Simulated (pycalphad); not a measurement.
An equivalent pycalphad script:

```python
from pycalphad import Database, equilibrium, calculate, variables as v
import numpy as np
db = Database('COST507.tdb')
comps = ['AL', 'SN', 'ZN', 'VA']
phases = ['BCT_A5', 'FCC_A1', 'HCP_ZN', 'LIQUID']
eq = equilibrium(db, comps, phases, {v.X('SN'): 0.004, v.X('ZN'): 0.0024, v.T: np.arange(1100, 349, -20), v.P: 101325, v.N: 1}, output=['HM', 'SM'])
```

CALPHAD calculation (pycalphad, COST 507 light-alloy database (1999)), 1 atm. The data set is of 1999 and partly superseded. Phase fractions are per mole of atoms.

Results at three of the temperatures:

```
T = 1040.00 K, P = 101325 Pa, N = 1 mol of atoms
G = -46103 J/mol, H = 32312 J/mol, S = 75.40 J/(mol K)  (SER reference)
chemical potentials (J/mol): Al -45700, Sn -109431, Zn -107624
phase             fraction      x(Al)      x(Sn)      x(Zn)
LIQUID              1.0000     0.9936     0.0040     0.0024
```

```
T = 880.00 K, P = 101325 Pa, N = 1 mol of atoms
G = -34956 J/mol, H = 16698 J/mol, S = 58.70 J/(mol K)  (SER reference)
chemical potentials (J/mol): Al -34724, Sn -65737, Zn -79392
phase             fraction      x(Al)      x(Sn)      x(Zn)
FCC_A1              0.9825     0.9958     0.0019     0.0023
LIQUID              0.0175     0.8691     0.1233     0.0076
```

```
T = 580.00 K, P = 101325 Pa, N = 1 mol of atoms
G = -19199 J/mol, H = 7465 J/mol, S = 45.97 J/(mol K)  (SER reference)
chemical potentials (J/mol): Al -19080, Sn -33931, Zn -43656
phase             fraction      x(Al)      x(Sn)      x(Zn)
FCC_A1              0.9959     0.9975   0.000155     0.0024
LIQUID              0.0041     0.0478     0.9454     0.0069
```

Changes of the phase set, refined by bisection:

```
T (K)     phases above     phases below
-----  ---------------  ---------------
930.0           LIQUID  FCC_A1 + LIQUID
500.7  FCC_A1 + LIQUID  BCT_A5 + FCC_A1
```

FCC_A1 is fcc; BCT_A5 is bct (Sn).
